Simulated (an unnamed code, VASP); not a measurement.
# Cross-check of SnTe2 between VASP and the unnamed code

Wanted: the spread between two codes on one cell, functional and k mesh. The cell is taken from a series of runs on this material, whose earlier steps may have relaxed, scaled, displaced or heated it; both programs get it as it stands.

Calculated with the unnamed code; plane waves, with VASP 6.6.1 beside it; PBE.

## (1) The starting structure

The cell holds 3 atoms: 1 Sn and 2 Te. Cell: a = 3.954 Å, b = 3.954 Å, c = 32.411 Å, α = 90.0°, β = 90.0°, γ = 120.0°. Vacuum lies along c.

## (2) VASP: zone-centre phonons, PBE

Second derivatives magnify differences that forces hide, and they need a tight electronic threshold.

Lines of VASP's logs that name or quote its potential files are left out.

INCAR

```
SYSTEM = SnTe2
PREC = Accurate
ENCUT = 500
EDIFF = 1E-08
NELM = 120
ISMEAR = 1
SIGMA = 0.2
LREAL = .FALSE.
ALGO = Normal
GGA = PE
NBANDS = 19
LORBIT = 11
LWAVE = .FALSE.
LCHARG = .FALSE.
ISIF = 2
IBRION = 8
LASPH = .TRUE.
GGA_COMPAT = .FALSE.
NELMDL = -8
KPAR = 2
```

POSCAR

```
SnTe2
1.0
    3.9542697447      0.0000000000      0.0000000000
   -1.9771348723      3.4244980523      0.0000000000
    0.0000000000      0.0000000000     32.4109654800
Sn Te
1 2
Direct
    0.3333333333      0.6666666667      0.3085375537
    0.6666666666      0.3333333334      0.3714749635
    0.6666666666      0.3333333334      0.2456001439
```

KPOINTS

```
Automatic mesh
0
Gamma
12 12 1
0 0 0
```

PAW data sets: Sn_d and Te (PBE family, release 64).

Started as:

```console
> mpirun -np 2 vasp_std
```

Numbers of over 12 decimals in the logs are rounded to 6 here.

The program printed:

```text
[banner, memory and clock lines left out]
running    2 mpi-ranks, on    1 nodes
 distrk:  each k-point on    1 cores,    2 groups
 distr:  one band on    1 cores,    1 groups

 POSCAR found type information on POSCAR SnTe
 POSCAR found :  2 types and       3 ions
 LDA part: xc-table for (Slater+PW92), standard interpolation
 POSCAR, INCAR and KPOINTS ok, starting setup
 FFT: planning ... GRIDC
 FFT: planning ... GRID_SOFT
 FFT: planning ... GRID
 WAVECAR not read
 entering main loop
       N       E                     dE             d eps       ncg     rms          rms(c)
DAV:   1     0.157172256315E+03    0.15717E+03   -0.97359E+03   874   0.953E+02
DAV:   2     0.572083234834E+01   -0.15145E+03   -0.14853E+03   965   0.204E+02
DAV:   3    -0.925381882061E+01   -0.14975E+02   -0.14823E+02   915   0.746E+01
DAV:   4    -0.982087663101E+01   -0.56706E+00   -0.56395E+00  1065   0.164E+01
DAV:   5    -0.983058981354E+01   -0.97132E-02   -0.97129E-02  1058   0.218E+00
DAV:   6    -0.983083140464E+01   -0.24159E-03   -0.24159E-03  1067   0.246E-01
DAV:   7    -0.983084047270E+01   -0.90681E-05   -0.90677E-05  1093   0.459E-02
DAV:   8    -0.983084085161E+01   -0.37891E-06   -0.37860E-06  1061   0.706E-03    0.587E+00
DAV:   9    -0.977479975923E+01    0.56041E-01   -0.10748E-01   895   0.311E+00    0.361E+00
DAV:  10    -0.976459804967E+01    0.10202E-01   -0.74566E-02   840   0.190E+00    0.442E-01
DAV:  11    -0.976376931058E+01    0.82874E-03   -0.82305E-03   798   0.779E-01    0.238E-01
DAV:  12    -0.976375961322E+01    0.96974E-05   -0.44498E-04   948   0.153E-01    0.109E-01
DAV:  13    -0.976372174104E+01    0.37872E-04   -0.15581E-04   805   0.971E-02    0.502E-02
DAV:  14    -0.976374273805E+01   -0.20997E-04   -0.85863E-05   826   0.548E-02    0.111E-02
[...]
DAV:  23    -0.976393443593E+01   -0.91129E-06   -0.10086E-08   713   0.356E-04    0.403E-04
DAV:  24    -0.976393477826E+01   -0.34234E-06   -0.14696E-09   757   0.249E-04    0.223E-04
DAV:  25    -0.976393509038E+01   -0.31211E-06   -0.82612E-10   656   0.165E-04    0.189E-04
DAV:  26    -0.976393524240E+01   -0.15203E-06    0.11541E-09   668   0.884E-05    0.868E-05
DAV:  27    -0.976393532712E+01   -0.84722E-07    0.15104E-09   634   0.571E-05    0.808E-05
DAV:  28    -0.976393534869E+01   -0.21570E-07    0.18084E-09   625   0.408E-05    0.684E-06
DAV:  29    -0.976393535968E+01   -0.10992E-07    0.18208E-09   519   0.252E-05    0.107E-05
DAV:  30    -0.976393536455E+01   -0.48649E-08    0.18693E-09   505   0.157E-05
   1 F= -.97639354E+01 E0= -.97611568E+01  d E =-.833581E-02
 Linear response reoptimize wavefunctions to high precision
DAV:   1    -0.976393536623E+01   -0.16844E-08    0.18680E-09   575   0.110E-05
DAV:   2    -0.976393536625E+01   -0.14552E-10    0.18700E-09   466   0.575E-06
DAV:   3    -0.976393536616E+01    0.90949E-10    0.18810E-09   433   0.374E-06
 Linear response DOF=           4
 Linear response progress:
  Degree of freedom:   1/  4
       N       E                     dE             d eps       ncg     rms          rms(c)
RMM:   1    -0.210155018976E+00   -0.21016E+00    0.49614E-01  3301   0.117E+01
RMM:   2    -0.215178796279E+00   -0.50238E-02   -0.13339E-02  4969   0.843E-01    0.601E-02
RMM:   3    -0.215158713902E+00    0.20082E-04   -0.12088E-03  5403   0.235E-01    0.294E-02
RMM:   4    -0.215005410106E+00    0.15330E-03   -0.10395E-04  5650   0.704E-02    0.160E-02
RMM:   5    -0.214900018099E+00    0.10539E-03   -0.14722E-05  5371   0.275E-02    0.346E-03
RMM:   6    -0.214891681647E+00    0.83365E-05   -0.18656E-06  6059   0.104E-02    0.191E-03
RMM:   7    -0.214896965461E+00   -0.52838E-05   -0.31098E-07  5900   0.411E-03    0.174E-04
RMM:   8    -0.214896039333E+00    0.92613E-06   -0.20328E-07  6130   0.171E-03    0.698E-05
RMM:   9    -0.214896118359E+00   -0.79026E-07   -0.10089E-07  6059   0.764E-04    0.141E-05
RMM:  10    -0.214896173629E+00   -0.55270E-07   -0.17244E-07  6271   0.357E-04    0.114E-05
RMM:  11    -0.214896206359E+00   -0.32730E-07   -0.18168E-07  6198   0.181E-04    0.859E-06
RMM:  12    -0.214896217537E+00   -0.11178E-07   -0.20403E-07  6132   0.967E-05    0.261E-06
RMM:  13    -0.214896201363E+00    0.16174E-07   -0.21011E-07  6188   0.525E-05    0.993E-07
RMM:  14    -0.214896197242E+00    0.41206E-08   -0.21583E-07  5850   0.309E-05    0.830E-07
RMM:  15    -0.214896199407E+00   -0.21645E-08   -0.21325E-07  4782   0.195E-05    0.463E-07
RMM:  16    -0.214896198589E+00    0.81783E-09   -0.21506E-07  3632   0.136E-05    0.514E-07
RMM:  17    -0.214896200388E+00   -0.17991E-08   -0.21685E-07  3186   0.106E-05    0.808E-07
RMM:  18    -0.214896196158E+00    0.42294E-08   -0.21264E-07  2935   0.868E-06    0.616E-07
RMM:  19    -0.214896194842E+00    0.13164E-08   -0.22080E-07  2708   0.769E-06    0.522E-07
RMM:  20    -0.214896193956E+00    0.88564E-09   -0.20849E-07  2515   0.694E-06    0.372E-07
RMM:  21    -0.214896193597E+00    0.35915E-09   -0.22374E-07  2247   0.660E-06    0.401E-07
RMM:  22    -0.214896193607E+00   -0.92210E-11   -0.20450E-07  1991   0.625E-06    0.361E-07
RMM:  23    -0.214896193510E+00    0.96389E-10   -0.22283E-07  1845   0.607E-06    0.423E-07
 first order change of Fermi-energy  -0.23488E-04
 force on displaced ion       1 direction 1 :  -2.289   0.000   0.000
 Linear response progress:
  Degree of freedom:   2/  4
       N       E                     dE             d eps       ncg     rms          rms(c)
RMM:   1    -0.237813113860E+00   -0.23781E+00    0.37038E-01   855   0.107E+01
RMM:   2    -0.242491037341E+00   -0.46779E-02   -0.14715E-02  1288   0.856E-01    0.120E-01
RMM:   3    -0.242372300358E+00    0.11874E-03   -0.13450E-03  1312   0.244E-01    0.652E-02
RMM:   4    -0.242145691857E+00    0.22661E-03   -0.16914E-04  1431   0.831E-02    0.299E-02
RMM:   5    -0.242079793954E+00    0.65898E-04   -0.43601E-05  1322   0.352E-02    0.142E-02
RMM:   6    -0.242065864746E+00    0.13929E-04   -0.57024E-06  1440   0.136E-02    0.572E-03
RMM:   7    -0.242090656724E+00   -0.24792E-04   -0.59435E-07  1387   0.628E-03    0.117E-03
RMM:   8    -0.242084612746E+00    0.60440E-05   -0.12557E-06  1496   0.250E-03    0.803E-04
RMM:   9    -0.242084984222E+00   -0.37148E-06   -0.68033E-07  1349   0.129E-03    0.218E-04
RMM:  10    -0.242084878159E+00    0.10606E-06   -0.49754E-07  1514   0.559E-04    0.193E-04
RMM:  11    -0.242085177924E+00   -0.29977E-06   -0.10783E-07  1339   0.439E-04    0.627E-05
RMM:  12    -0.242084878400E+00    0.29952E-06    0.13808E-08  1434   0.233E-04    0.434E-05
RMM:  13    -0.242084510071E+00    0.36833E-06    0.12365E-09  1431   0.207E-04    0.243E-05
RMM:  14    -0.242084587025E+00   -0.76954E-07    0.69711E-08  1460   0.885E-05    0.249E-05
RMM:  15    -0.242084629531E+00   -0.42506E-07    0.51266E-08  1451   0.123E-04    0.175E-05
RMM:  16    -0.242084646781E+00   -0.17250E-07    0.82876E-08  1506   0.443E-05    0.876E-06
RMM:  17    -0.242084643923E+00    0.28578E-08    0.58821E-08  1403   0.529E-05    0.363E-06
 first order change of Fermi-energy  -0.44029E-03
 force on displaced ion       1 direction 3 :  -0.000   0.000  -2.889
 Linear response progress:
  Degree of freedom:   3/  4
       N       E                     dE             d eps       ncg     rms          rms(c)
RMM:   1    -0.420476604245E-01   -0.42048E-01    0.40810E-02  6326   0.856E-01
RMM:   2    -0.420081968097E-01    0.39464E-04   -0.21883E-03  5019   0.239E-01    0.461E-02
RMM:   3    -0.420718832756E-01   -0.63686E-04   -0.15762E-04  5707   0.682E-02    0.289E-02
RMM:   4    -0.421304473252E-01   -0.58564E-04   -0.19957E-05  5546   0.248E-02    0.765E-03
RMM:   5    -0.421437669374E-01   -0.13320E-04   -0.16139E-06  5910   0.814E-03    0.219E-03
RMM:   6    -0.421389327859E-01    0.48342E-05   -0.43959E-08  5673   0.233E-03    0.588E-04
RMM:   7    -0.421389278300E-01    0.49559E-08   -0.82045E-08  6027   0.715E-04    0.257E-04
 first order change of Fermi-energy  -0.51136E-04
 force on displaced ion       2 direction 1 :  -0.802   0.001   0.000
 Linear response progress:
  Degree of freedom:   4/  4
       N       E                     dE             d eps       ncg     rms          rms(c)
RMM:   1    -0.760485020377E-01   -0.76049E-01    0.59886E-02  1558   0.980E-01
RMM:   2    -0.757279627803E-01    0.32054E-03   -0.30471E-03  1382   0.253E-01    0.881E-02
RMM:   3    -0.757858239919E-01   -0.57861E-04   -0.19178E-04  1363   0.823E-02    0.489E-02
RMM:   4    -0.758580445212E-01   -0.72221E-04   -0.50466E-05  1328   0.368E-02    0.246E-02
RMM:   5    -0.758468907031E-01    0.11154E-04   -0.11829E-05  1465   0.163E-02    0.130E-02
RMM:   6    -0.758509201472E-01   -0.40294E-05   -0.22218E-06  1397   0.763E-03    0.519E-03
RMM:   7    -0.758453536804E-01    0.55665E-05   -0.19931E-07  1381   0.273E-03    0.716E-04
RMM:   8    -0.758472198437E-01   -0.18662E-05    0.38032E-09  1374   0.124E-03    0.313E-04
RMM:   9    -0.758484291870E-01   -0.12093E-05   -0.75756E-09  1394   0.610E-04    0.913E-05
RMM:  10    -0.758484328728E-01   -0.36858E-08    0.27778E-07  1468   0.259E-04    0.704E-05
RMM:  11    -0.758486446258E-01   -0.21175E-06   -0.32395E-07  1269   0.308E-04    0.530E-05
RMM:  12    -0.758487796461E-01   -0.13502E-06   -0.16317E-07  1458   0.145E-04    0.258E-05
RMM:  13    -0.758490029281E-01   -0.22328E-06   -0.17556E-07  1367   0.129E-04    0.151E-05
RMM:  14    -0.758490380589E-01   -0.35131E-07   -0.12905E-07  1415   0.925E-05    0.982E-06
[...]
RMM:  50    -0.758490822322E-01   -0.69461E-09   -0.17981E-07   285   0.208E-05    0.235E-06
RMM:  51    -0.758490815604E-01    0.67189E-09   -0.15449E-07   305   0.208E-05    0.468E-06
RMM:  52    -0.758490821024E-01   -0.54202E-09   -0.16881E-07   294   0.208E-05    0.306E-06
RMM:  53    -0.758490816582E-01    0.44421E-09   -0.16713E-07   286   0.208E-05    0.466E-06
RMM:  54    -0.758490821241E-01   -0.46596E-09   -0.15960E-07   266   0.208E-05    0.349E-06
RMM:  55    -0.758490816987E-01    0.42538E-09   -0.18015E-07   325   0.208E-05    0.441E-06
RMM:  56    -0.758490819805E-01   -0.28179E-09   -0.15167E-07   279   0.208E-05    0.352E-06
RMM:  57    -0.758490816629E-01    0.31760E-09   -0.19226E-07   259   0.208E-05    0.408E-06
 first order change of Fermi-energy  -0.43509E+00
 force on displaced ion       2 direction 3 :   0.000   0.000  -2.090
 Linear response finished
```

OUTCAR, selected parts (step 2):

```text
ion  position               nearest neighbor table
   1  0.333  0.667  0.309-   2 3.06   3 3.06   2 3.06   3 3.06   2 3.06   3 3.06
   2  0.667  0.333  0.371-   1 3.06   1 3.06   1 3.06
   3  0.667  0.333  0.246-   1 3.06   1 3.06   1 3.06

  LATTYP: Found a hexagonal cell.
 ALAT       =     3.9542697447
 C/A-ratio  =     8.1964477824

 Subroutine GETGRP returns: Found 12 space group operations
 (whereof  6 operations were pure point group operations)

The static configuration has the point symmetry C_3v.
 The point group associated with its full space group is D_3h.

 Found     19 irreducible k-points:

   k-points           NKPTS =     19   k-points in BZ     NKDIM =     19   number of bands    NBANDS=     19

   dimension x,y,z NGX =    30 NGY =   30 NGZ =  240
   dimension x,y,z NGXF=    60 NGYF=   60 NGZF=  480

   ENCUT  =  500.0 eV  36.75 Ry    6.06 a.u.   7.21  7.21 59.09*2*pi/ulx,y,z

   NELECT =      26.0000    total number of electrons

 k-points in reciprocal lattice and weights: Automatic mesh
   0.00000000  0.00000000  0.00000000       0.007
   0.08333333  0.00000000  0.00000000       0.042
   0.16666667  0.00000000  0.00000000       0.042
   0.25000000  0.00000000  0.00000000       0.042
   0.33333333  0.00000000  0.00000000       0.042
   0.41666667  0.00000000  0.00000000       0.042
   0.50000000  0.00000000  0.00000000       0.021
   0.08333333  0.08333333  0.00000000       0.042
   0.16666667  0.08333333  0.00000000       0.083
[...]
0.33333333  0.25000000  0.00000000       0.083
   0.33333333  0.33333333  0.00000000       0.014

 average (electrostatic) potential at core
       1-109.7541       2 -96.9076       3 -96.9076

  Total       -0.6618502     -0.6618502      0.0034248     -0.0000000      0.0000000     -0.0000000
  in kB       -2.4161010     -2.4161010      0.0125024     -0.0000000      0.0000000     -0.0000000
  external PRESSURE =      -1.6065665 kB  Pullay stress =       0.0000000 kB

  energy-cutoff  :      500.00
  volume of cell :      438.89
      direct lattice vectors                 reciprocal lattice vectors
     3.954269745  0.000000000  0.000000000     0.252891195  0.146006799  0.000000000
    -1.977134872  3.424498052  0.000000000     0.000000000  0.292013599  0.000000000
     0.000000000  0.000000000 32.410965480     0.000000000  0.000000000  0.030853755

 POSITION                                       TOTAL-FORCE (eV/Angst)
 -----------------------------------------------------------------------------------
     -0.00000      2.28300     10.00000        -0.000000      0.000000      0.000000
      1.97713      1.14150     12.03986        -0.000000     -0.000000      0.004020
      1.97713      1.14150      7.96014         0.000000     -0.000000     -0.004020
 -----------------------------------------------------------------------------------
    total drift:                                0.000000     -0.000000      0.000099

 Eigenvectors and eigenvalues of the dynamical matrix
 ----------------------------------------------------

   1 f  =    2.951113 THz    18.542392 2PiTHz   98.438547 cm-1    12.204819 meV
             X         Y         Z           dx          dy          dz
     -0.000000  2.282999 10.000000     0.000000   -0.000000   -0.826474
      1.977135  1.141499 12.039862    -0.000000    0.000000    0.398084
      1.977135  1.141499  7.960138    -0.000000    0.000000    0.398084

   2 f  =    2.632937 THz    16.543232 2PiTHz   87.825330 cm-1    10.888948 meV
             X         Y         Z           dx          dy          dz
     -0.000000  2.282999 10.000000     0.706090    0.425606    0.000000
      1.977135  1.141499 12.039862    -0.342738   -0.206590    0.000000
      1.977135  1.141499  7.960138    -0.342738   -0.206590   -0.000000

   3 f  =    2.632937 THz    16.543232 2PiTHz   87.825330 cm-1    10.888948 meV
             X         Y         Z           dx          dy          dz
     -0.000000  2.282999 10.000000    -0.425606    0.706090   -0.000000
      1.977135  1.141499 12.039862     0.206590   -0.342738    0.000000
      1.977135  1.141499  7.960138     0.206590   -0.342738    0.000000

   4 f  =    2.290239 THz    14.389997 2PiTHz   76.394154 cm-1     9.471664 meV
             X         Y         Z           dx          dy          dz
     -0.000000  2.282999 10.000000    -0.000000   -0.000000   -0.000000
      1.977135  1.141499 12.039862     0.000000    0.000000    0.707107
      1.977135  1.141499  7.960138    -0.000000   -0.000000   -0.707107

   5 f  =    0.923336 THz     5.801489 2PiTHz   30.799162 cm-1     3.818608 meV
             X         Y         Z           dx          dy          dz
     -0.000000  2.282999 10.000000    -0.000000    0.000000   -0.000000
      1.977135  1.141499 12.039862    -0.605597   -0.365037   -0.000000
      1.977135  1.141499  7.960138     0.605597    0.365037   -0.000000

   6 f  =    0.923336 THz     5.801489 2PiTHz   30.799162 cm-1     3.818608 meV
             X         Y         Z           dx          dy          dz
     -0.000000  2.282999 10.000000     0.000000   -0.000000   -0.000000
      1.977135  1.141499 12.039862     0.365037   -0.605597   -0.000000
      1.977135  1.141499  7.960138    -0.365037    0.605597   -0.000000

   7 f/i=    0.001717 THz     0.010787 2PiTHz    0.057269 cm-1     0.007100 meV
             X         Y         Z           dx          dy          dz
     -0.000000  2.282999 10.000000     0.000000    0.000000   -0.562975
      1.977135  1.141499 12.039862     0.000000    0.000000   -0.584405
      1.977135  1.141499  7.960138     0.000000    0.000000   -0.584405

   8 f/i=    0.007950 THz     0.049949 2PiTHz    0.265172 cm-1     0.032877 meV
             X         Y         Z           dx          dy          dz
     -0.000000  2.282999 10.000000    -0.218777    0.521952    0.000000
      1.977135  1.141499 12.039862    -0.225356    0.537649    0.000000
      1.977135  1.141499  7.960138    -0.225356    0.537649    0.000000

   9 f/i=    0.007950 THz     0.049949 2PiTHz    0.265172 cm-1     0.032877 meV
             X         Y         Z           dx          dy          dz
     -0.000000  2.282999 10.000000    -0.521952   -0.218777   -0.000000
      1.977135  1.141499 12.039862    -0.537649   -0.225356   -0.000000
      1.977135  1.141499  7.960138    -0.537649   -0.225356   -0.000000

 ELASTIC MODULI CONTR FROM IONIC RELAXATION (kBar)
 Direction    XX          YY          ZZ          XY          YZ          ZX
 --------------------------------------------------------------------------------
 XX        -116.4760    -97.6783    -94.1447     -0.0000      0.0000      0.0000
 YY         -97.6783   -116.4760    -94.1447     -0.0000      0.0000     -0.0000
 ZZ         -94.1447    -94.1447    -82.7742     -0.0000      0.0000      0.0000
 XY          -0.0000     -0.0000     -0.0000     -9.3988     -0.0000     -0.0000
 YZ           0.0000      0.0000      0.0000     -0.0000    -14.2976      0.0000
 ZX           0.0000     -0.0000      0.0000     -0.0000      0.0000    -63.0166
 --------------------------------------------------------------------------------
```

(Continued in part 2 of 2.)

[Lines on the potential files, build, host, timing and source positions are cut from VASP's logs without a mark.]

[Logs are printed without paths, hosts, clocks, repeated set-up lines and the standing remarks that a program may print on its own settings, such as how far it seeks lower states.]

[Hosts, paths, dates, database ids (printed as entryN), source tags and the programs' standing remarks are cut or masked in the printed files.]

[VASP runs that did not converge can be left out without a line of their own.]
